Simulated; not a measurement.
## The 1T-GeClBr bilayer (AA) between two gates

Aim: screening and gap of the neutral 1T-GeClBr bilayer (AA) between oppositely charged gates.

Program: an electronic-structure code. Level of theory: plane-wave DFT, r2SCAN-D4, built-in PAW. Results are calculated unless marked as measured.

Most raw output is cut from this account.

## (1) The starting structure

The cell holds 6 atoms: 2 Br, 2 Ge and 2 Cl. Cell: a = 3.164 Å, b = 3.164 Å, c = 48.019 Å, α = 90.0°, β = 90.0°, γ = 120.0°. Regions: layer 1: 1T-GeClBr, 3 atoms (1 Br, 1 Ge and 1 Cl); layer 2: 1T-GeClBr, 3 atoms (1 Br, 1 Ge and 1 Cl). Vacuum lies along c.

## (2) Relaxation

The starting cell is a guess, so the in-plane lattice and the atoms are relaxed first, with the slab cut off from its images along the normal.

Input file input.yaml:

```yaml
crystal:
  lattice:
    - [3.16364, 0.0, 0.0]
    - [-1.58182, 2.7397926084, 0.0]
    - [0.0, 0.0, 48.0189877976]
  atoms:
    - { symbol: Br, position: [0.6666666667, 0.3333333333, 0.4112956334] }
    - { symbol: Ge, position: [0.0, 0.0, 0.442417789] }
    - { symbol: Cl, position: [0.3333333333, 0.6666666667, 0.4672004748] }
    - { symbol: Br, position: [0.6666666667, 0.3333333333, 0.5327995252] }
    - { symbol: Ge, position: [0.0, 0.0, 0.5639216808] }
    - { symbol: Cl, position: [0.3333333333, 0.6666666667, 0.5887043666] }
  periodic: [true, true, false]
kpoints:
  mp_grid: { grid: [12, 12, 1] }
hamiltonian:
  xc: r2scan
  dispersion: d4
scf:
  occupations: { method: fermi_dirac, width: 0.05 }
  convergence: { dr2_threshold: 1.0e-09 }
relax:
  f_tol: 0.004
  max_steps: 90
  cell: {}
output:
  write_potential: true
  write_density: true
  volumetric_format: npy
```

Launch:

```bash
dft run input.yaml --threads 4 --pin off --max-ram 12288MiB --backend cpu --events-out ev --progress --plain --runs-dir out
```

Wall time 5.4 min (4 threads of Arm Neoverse V1, shared host); peak memory 2.2 GiB.

Step by step:

```tsv
step	energy less that of the first step (eV)	largest force component (eV/Å)	volume (Å³)
1	0.0000	6.9110	416.22
2	-6.5568	3.6821	457.44
3	-9.1195	1.3527	499.59
4	-10.0887	0.4736	545.48
5	-10.4878	0.0739	591.86
6	-10.5772	0.2395	642.53
7	-10.5948	0.0444	641.33
8	-10.5969	0.0285	639.77
9	-10.5971	0.0055	640.01
10	-10.5971	0.0003	639.95
11*	-10.6281	0.0010	639.95
12	-10.6313	0.0034	647.78
13	-10.6313	0.0039	652.75
14	-10.6315	0.0011	651.12
15*	-10.6319	0.0012	651.12
```

Relaxation steps marked * repeat the geometry before them on a plane-wave basis chosen anew for their cell, so energy and pressure can jump there.

Forces are held to the 6 operations that the run works with; a distortion that breaks them can't arise in this run.

```tsv
cell as run	before	after	change
a (Å)	3.164	3.957	+25.1 %
b (Å)	3.164	3.957	+25.1 %
```

The atoms that moved most (Å, along periodic axes as changes of fractional coordinates times the final cell, across vacuum about the mean position):

```tsv
atom	dx	dy	dz	length
Cl6	0.000	0.000	0.400	0.400
Br1	0.000	0.000	-0.368	0.368
Ge2	0.000	0.000	-0.208	0.208
Ge5	0.000	0.000	0.145	0.145
Cl3	0.000	0.000	0.045	0.045
Br4	0.000	0.000	-0.014	0.014
```

The relaxed structure:

```xyz
6
Lattice="3.9569 0.0000 0.0000 -1.9785 3.4268 0.0000 0.0000 0.0000 48.0190" Properties=species:S:1:pos:R:3
Br    1.9785    1.1423   19.3819
Ge    0.0000    0.0000   21.0365
Cl    0.0000    2.2845   22.4798
Br    1.9785    1.1423   25.5706
Ge    0.0000    0.0000   27.2235
Cl    0.0000    2.2845   28.6689
```

This step gave:

| Property | Result |
| --- | --- |
| gap on the k-mesh | 2.601 eV |

The lattice constant a goes from 3.164 to 3.957 Å.

## (3) Gated layer, displacement field 0

The slab is cut off from its images along the normal. Two sheets of opposite charge stand for the gates, so the stack stays neutral in a displacement field; barriers ahead of the sheets keep electrons from leaking to them. The uncharged case sets the zero.

The cell differs from the one that the last finished run ended in (c 48.019 → 47.787 Å).

Input file input.yaml:

```yaml
crystal:
  lattice:
    - [3.9569427701, 0.0, 0.0]
    - [-1.978471385, 3.4268129602, 0.0]
    - [0.0, 0.0, 47.7869944595]
  atoms:
    - { symbol: Br, position: [0.6666666667, 0.3333333333, 0.402829268] }
    - { symbol: Ge, position: [0.0, 0.0, 0.43745346] }
    - { symbol: Cl, position: [0.3333333333, 0.6666666667, 0.4676564155] }
    - { symbol: Br, position: [0.6666666667, 0.3333333333, 0.5323344003] }
    - { symbol: Ge, position: [0.0, 0.0, 0.5669239966] }
    - { symbol: Cl, position: [0.3333333333, 0.6666666667, 0.597170732] }
  periodic: [true, true, false]
  symmetry: { detect: true }
kpoints:
  mp_grid: { grid: [30, 30, 1] }
  band_path:
    path: [[0, 0, 0], [0.5, 0, 0], [0.33333333, 0.33333333, 0], [0, 0, 0]]
    npoints: 16
hamiltonian:
  xc: r2scan
  dispersion: d4
scf:
  occupations: { method: fermi_dirac, width: 0.05 }
  convergence: { dr2_threshold: 1.0e-10 }
output:
  forces: true
  eigenvalues: true
  dos: { projected: true, e_range: [-3, 3], de: 0.01 }
  write_potential: true
  write_density: true
  volumetric_format: npy
  elf: true
external_charges:
  - { charge: 0, barrier: 10, axis: 3, height: 31.537, sigma: 0.25 }
  - { charge: 0, barrier: 10, axis: 3, height: 16.25, sigma: 0.25 }
```

The job ended after 3.1 min (4 threads; peak memory 3.2 GiB).

Numbers from this step:

* gap along the path: 2.601 eV
* smallest direct gap along the path: 2.905 eV
* gap, the smaller of path and mesh: 2.601 eV
* potential beyond the upper barrier and gate, less the barrier, from the Fermi level: 5.744 eV

Running mean over a fixed 2.5 Å (it still follows the layers) of the planar mean; beyond a gate it holds the 10 eV model barrier. Electron's electrostatic potential energy less the Fermi level against z:

```tsv
z (Å)	electron's electrostatic potential energy less the Fermi level (eV)
4	15.2
6	15.2
8	15.2
10	15.2
12	15.2
14	15.2
16	11.1
18	1.80
20	-5.23
22	-3.11
24	2.05
26	-4.66
28	-3.45
30	4.18
32	12.6
34	15.7
36	15.7
38	15.7
40	15.7
42	15.7
44	15.7
```

The density of states has structure finer than the step of the table below, so its rows give means over 0.2 eV, whole bins alone (the curve runs from -3 to 2.38 eV). Peaks (eV: height): -2.95: 14.8, -1.75: 12.6, -1.45: 13.2, 2.37: 7.10.

The density of states by energy, zero at the Fermi level of the run, which the smearing sets inside the gap; means over each step:

```tsv
energy (eV)	density of states (states/eV a cell)
-2.8	3.08
-2.6	0.545
-2.4	0
-2.2	1.27
-2.0	2.71
-1.8	7.36
-1.6	3.73
-1.4	4.64
-1.2	0
-1.0	0
-0.8	0
-0.6	0
-0.4	0
-0.2	0
0.0	0
0.2	0
0.4	0
0.6	0
0.8	0
1.0	0
1.2	0.0854
1.4	0.243
1.6	0.538
1.8	1.07
2.0	2.12
2.2	3.32
```

Projected DOS per atom over height of the atomic layer and energy from the Fermi level. Layers: Br Ge Cl Br Ge Cl from below.

Ten even steps from '_' (0.00 states/eV) to '@' (3.96 states/eV), each cell a mean:
```
__++____::__
__--____..__
__..________
____________
____________
____________
____________
____________
____________
____________
____________
____________
____________
____________
____________
______==::--
::..::::..::
--::::..__..
..__..______
____________
______::____
::__..@@__==
```
Columns: height of the atomic layer (Å) from 19.2 to 28.5 (not evenly spaced); rows upwards: energy from the Fermi level (eV) from -2.98 to 2.37.

Electronic bands along the path, in eV, zero at the Fermi level of the run, which the smearing sets inside the gap:

```tsv
point	band 25	band 26	band 27	band 28	band 29	band 30	band 31	band 32
Γ	-2.65	-2.65	-2.27	-1.70	1.21	1.52	2.40	2.40
halfway	-3.02	-2.79	-1.81	-1.47	1.91	2.28	2.89	2.98
M	-3.15	-2.95	-2.27	-1.97	2.15	2.47	3.18	3.41
halfway	-3.17	-3.07	-1.90	-1.62	2.67	2.91	3.11	3.37
K	-3.19	-3.07	-1.75	-1.40	2.88	3.09	3.33	3.51
halfway	-3.05	-2.92	-1.69	-1.41	2.36	2.64	2.68	2.98
Γ	-2.65	-2.65	-2.27	-1.70	1.21	1.52	2.40	2.40
```

Electrostatic potential energy in the ca plane at fractional y = 0.000, with atoms of Ge within 0.2 Å of it. With pseudopotentials it is smooth inside the atoms' cores, unlike the true potential.

Values in eV, 6 rows by 16 columns, each cell a mean:
```
 10  10  10  10   3   0  -1  -4 -30 -30  -4  -1   0  -3 -24 -35
 10  10  10  10   3   0  -1  -3 -10 -10  -3  -1  -1  -3  -8 -11
 10  10  10  10   3   0  -2  -5  -3  -3  -4  -1  -1  -5  -3  -3
 10  10  10  10   3   0  -2  -5  -4  -4  -3  -1  -1  -4  -4  -4
 10  10  10  10   3   0  -1  -3 -15 -16  -3  -1  -1  -2 -12 -18
 10  10  10  10   3   0  -1  -5 -33 -34  -5  -1   0  -3 -27 -38
```
Columns run along c (16.0 Å, from fractional 0.25 to 0.59 of the cell; values clipped at the 3rd and 97th percentile), rows up along a (4.0 Å). Atoms in or near the plane, at fractional coordinates: Ge at (0.44, 0.00), Ge at (0.57, 0.00).

Valence density in the ca plane at fractional y = 0.000, with atoms of Ge within 0.2 Å of it. It is the smooth field of the valence electrons, not physical close to the nuclei.

Ten steps, logarithmic in the rise over the least value, from '0' (0 e/Å³) to '9' (36 e/Å³), each cell a mean:
```
00000000000000000000002587310000000000025873
00000000000000000000001233100000000000012331
00000000000000000000000111000000000000001110
00000000000000000001110000001000000011100000
00000000000000000001110000011100000011100000
00000000000000000001110000011100000011100000
00000000000000000000000000000000000000000000
00000000000000000000001111100000000000011111
00000000000000000000001355210000000000013552
00000000000000000000002699410000000000026994
```
Columns run along c (16.0 Å, from fractional 0.25 to 0.59 of the cell), rows up along a (4.0 Å). Atoms in or near the plane, at fractional coordinates: Ge at (0.44, 0.00), Ge at (0.57, 0.00).

ELF in the ca plane at fractional y = 0.000, with atoms of Ge within 0.2 Å of it. It is the smooth field of the valence electrons, not physical close to the nuclei.

Ten even steps from '0' (0.00) to '9' (0.80), each cell a mean:
```
00000000000000000000135201452000000001352014
00000000000000000011124544531000000111245445
00000000000000001356543444323431002565434443
00000000000000014689974211257862004899742112
00000000000000025899996201489983005999962014
00000000000000025799985201378973005899852013
00000000000000013578753232235652003787532322
00000000000000000133323455422210001233234554
00000000000000000000135423542000000001354235
00000000000000000000135200353000000001352103
```
Columns run along c (16.0 Å, from fractional 0.25 to 0.59 of the cell), rows up along a (4.0 Å). Atoms in or near the plane, at fractional coordinates: Ge at (0.44, 0.00), Ge at (0.57, 0.00).

The gap, the smaller of path and mesh, is 2.601 eV.

## (4) Gated layer, displacement field 1.81 V/nm

input.yaml: that of step 3 with these lines changed.

```diff
@@ -28,3 +28,2 @@
   eigenvalues: true
-  dos: { projected: true, e_range: [-3, 3], de: 0.01 }
   write_potential: true
@@ -32,5 +31,6 @@
   volumetric_format: npy
-  elf: true
 external_charges:
   - { charge: 0, barrier: 10, axis: 3, height: 31.537, sigma: 0.25 }
+  - { charge: -0.01356, axis: 3, height: 33.037, sigma: 0.42 }
   - { charge: 0, barrier: 10, axis: 3, height: 16.25, sigma: 0.25 }
+  - { charge: 0.01356, axis: 3, height: 14.75, sigma: 0.42 }
```

Elapsed: 3.3 min, on 4 threads; peak memory 3.2 GiB.

This step gave:

| Item | Value |
| --- | --- |
| gap on the k-mesh | 2.301 eV |
| gap along the path | 2.301 eV |
| smallest direct gap along the path | 2.663 eV |
| gap, the smaller of path and mesh | 2.301 eV |
| potential beyond the upper barrier and gate, less the barrier, from the Fermi level | 6.608 eV |

The electronic bands at the labelled points (eV, zero at the Fermi level of the run, which the smearing sets inside the gap):

```tsv
point	band 25	band 26	band 27	band 28	band 29	band 30	band 31	band 32
Γ	-2.52	-2.52	-2.37	-1.60	1.06	1.67	2.25	2.25
halfway	-2.91	-2.66	-1.95	-1.33	1.77	2.42	2.74	2.84
M	-3.02	-2.81	-2.40	-1.83	2.00	2.62	3.03	3.29
halfway	-3.05	-2.94	-2.05	-1.46	2.53	2.87	3.14	3.35
K	-3.05	-2.96	-1.89	-1.26	2.75	2.97	3.38	3.45
halfway	-2.98	-2.79	-1.84	-1.25	2.22	2.50	2.84	2.95
Γ	-2.52	-2.52	-2.37	-1.60	1.06	1.67	2.25	2.25
```

Force by atom:

```tsv
atom	x (eV/Å)	y (eV/Å)	z (eV/Å)	size
Br1	0.0000	0.0000	-0.0222	0.0222
Ge2	0.0000	0.0000	0.0845	0.0845
Cl3	0.0000	0.0000	-0.0417	0.0417
Br4	0.0000	0.0000	-0.0394	0.0394
Ge5	0.0000	0.0000	0.0805	0.0805
Cl6	0.0000	0.0000	-0.0512	0.0512
```

The gap, the smaller of path and mesh, is 2.301 eV.

## (5) Gated layer, displacement field -1.81 V/nm

input.yaml: that of step 4 with these lines changed.

```diff
@@ -33,4 +33,4 @@
   - { charge: 0, barrier: 10, axis: 3, height: 31.537, sigma: 0.25 }
-  - { charge: -0.01356, axis: 3, height: 33.037, sigma: 0.42 }
+  - { charge: 0.01356, axis: 3, height: 33.037, sigma: 0.42 }
   - { charge: 0, barrier: 10, axis: 3, height: 16.25, sigma: 0.25 }
-  - { charge: 0.01356, axis: 3, height: 14.75, sigma: 0.42 }
+  - { charge: -0.01356, axis: 3, height: 14.75, sigma: 0.42 }
```

Elapsed: 3.3 min, on 4 threads; peak memory 3.2 GiB.

The electronic bands at the labelled points (eV, zero at the Fermi level of the run, which the smearing sets inside the gap):

```tsv
point	band 25	band 26	band 27	band 28	band 29	band 30	band 31	band 32
Γ	-2.74	-2.74	-2.22	-1.74	1.30	1.42	2.51	2.51
halfway	-2.96	-2.89	-1.73	-1.55	1.97	2.21	2.99	3.06
M	-3.15	-3.04	-2.19	-2.06	2.23	2.38	3.26	3.41
halfway	-3.24	-3.13	-1.79	-1.73	2.79	2.81	3.18	3.28
K	-3.26	-3.11	-1.68	-1.47	2.94	3.14	3.27	3.46
halfway	-3.12	-2.95	-1.56	-1.54	2.46	2.53	2.77	2.92
Γ	-2.74	-2.74	-2.22	-1.74	1.30	1.42	2.51	2.51
```

The gap, the smaller of path and mesh, is 2.775 eV.

## (6) Gated layer, displacement field 3.62 V/nm

input.yaml: that of step 5 with these lines changed.

```diff
@@ -33,4 +33,4 @@
   - { charge: 0, barrier: 10, axis: 3, height: 31.537, sigma: 0.25 }
-  - { charge: 0.01356, axis: 3, height: 33.037, sigma: 0.42 }
+  - { charge: -0.027119, axis: 3, height: 33.037, sigma: 0.42 }
   - { charge: 0, barrier: 10, axis: 3, height: 16.25, sigma: 0.25 }
-  - { charge: -0.01356, axis: 3, height: 14.75, sigma: 0.42 }
+  - { charge: 0.027119, axis: 3, height: 14.75, sigma: 0.42 }
```

Run time: 3.6 min. Hardware: 4 threads; peak memory 3.2 GiB.

The electronic bands at the labelled points (eV, zero at the Fermi level of the run, which the smearing sets inside the gap):

```tsv
point	band 25	band 26	band 27	band 28	band 29	band 30	band 31	band 32
Γ	-2.45	-2.39	-2.39	-1.49	0.91	1.82	2.10	2.10
halfway	-2.78	-2.52	-2.10	-1.18	1.63	2.55	2.59	2.70
M	-2.91	-2.67	-2.51	-1.68	1.85	2.76	2.88	3.15
halfway	-2.91	-2.80	-2.19	-1.31	2.38	2.73	3.13	3.34
K	-2.90	-2.84	-2.04	-1.11	2.61	2.83	3.23	3.59
halfway	-2.87	-2.65	-2.00	-1.10	2.08	2.34	2.83	2.99
Γ	-2.45	-2.39	-2.39	-1.49	0.91	1.82	2.10	2.10
```

The gap, the smaller of path and mesh, is 1.998 eV.

## (7) Gated layer, displacement field -3.62 V/nm

input.yaml: that of step 6 with these lines changed.

```diff
@@ -28,2 +28,3 @@
   eigenvalues: true
+  dos: { projected: true, e_range: [-3, 3], de: 0.01 }
   write_potential: true
@@ -31,6 +32,7 @@
   volumetric_format: npy
+  elf: true
 external_charges:
   - { charge: 0, barrier: 10, axis: 3, height: 31.537, sigma: 0.25 }
-  - { charge: -0.027119, axis: 3, height: 33.037, sigma: 0.42 }
+  - { charge: 0.027119, axis: 3, height: 33.037, sigma: 0.42 }
   - { charge: 0, barrier: 10, axis: 3, height: 16.25, sigma: 0.25 }
-  - { charge: 0.027119, axis: 3, height: 14.75, sigma: 0.42 }
+  - { charge: -0.027119, axis: 3, height: 14.75, sigma: 0.42 }
```

The job ended after 3.2 min (4 threads; peak memory 3.2 GiB).

[end of part 1 of 2]

[Logs are printed without paths, hosts, clocks, repeated set-up lines and the standing remarks that a program may print on its own settings, such as how far it seeks lower states.]

[Hosts, paths, dates, database ids (printed as entryN), source tags and the programs' standing remarks are cut or masked in the printed files.]

[Maps of the electrostatic potential energy from the program leave out the sawtooth potential of an applied field or a dipole correction, so their vacuum need not be flat; planar profiles and work functions include it.]

[The density of states shown here was stored with 400 of the rows of the run's finer table, so its peaks can read low, often by over a quarter, or be missed, and its means over a window can be off by a tenth or more.]
